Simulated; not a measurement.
Spin states of [C3H9SiTe]+, started from a rough xTB geometry. Each multiplicity (1, 3) was relaxed separately from this start (or a copy with other small noise):

```xyz
14

C     -0.2880     1.8135    -0.4175
Si     0.0394     0.0308     0.1987
C      1.5812    -0.8355    -0.6424
C     -1.4694    -1.0782     0.5082
Te     0.9939     0.5268     2.7272
H     -0.6854     1.8100    -1.4310
H     -1.0695     2.2864     0.1925
H      0.5589     2.4100    -0.4462
H      2.5069    -0.3022    -0.4443
H      1.6945    -1.8633    -0.2518
H      1.4086    -0.8902    -1.7436
H     -1.8668    -1.4223    -0.4055
H     -1.1780    -1.9714     1.1084
H     -2.2263    -0.5146     1.0473
```

Charge 1. Energies are electronic, without zero-point terms. Only these multiplicities were tried. The multiplicity alone is fixed; the spatial state is the one that the search reached.

Results with PBE0/def2-TZVP with def2 ECPs (unrestricted):

```
state                          ΔE (kcal/mol)  <S²>  point group     bonding  Hessian
-----------------------------  -------------  ----  -----------  ----------  -------
broken-symmetry M_S = 0 state            8.1  1.01          C3v  same bonds  minimum
triplet                                  0.0  2.01          C3v  same bonds  minimum
```

- broken-symmetry M_S = 0 state: Bonds (Å): C1–Si2 1.857, C1–H6 1.097, C1–H7 1.091, C1–H8 1.091, Si2–C3 1.857, Si2–C4 1.857, Si2–Te5 2.638, C3–H9 1.091 (the first ones only); angles (°): Si2–C1–H6 106.9, Si2–C1–H7 112.7, Si2–C1–H8 112.7, H6–C1–H7 107.5, H6–C1–H8 107.5, H7–C1–H8 109.2, C1–Si2–C3 115.0, C1–Si2–C4 115.0 (the first ones only).
- triplet: Bonds (Å): C1–Si2 1.855, C1–H6 1.097, C1–H7 1.091, C1–H8 1.091, Si2–C3 1.855, Si2–C4 1.855, Si2–Te5 2.653, C3–H9 1.091 (the first ones only); angles (°): Si2–C1–H6 107.1, Si2–C1–H7 112.7, Si2–C1–H8 112.7, H6–C1–H7 107.4, H6–C1–H8 107.4, H7–C1–H8 109.2, C1–Si2–C3 115.2, C1–Si2–C4 115.2 (the first ones only).

Spin–orbit coupling is left out, which matters for heavy atoms.
broken-symmetry M_S = 0 state: With <S²> = 1.01, this M_S = 0 solution mixes singlet and triplet and is not a pure singlet.
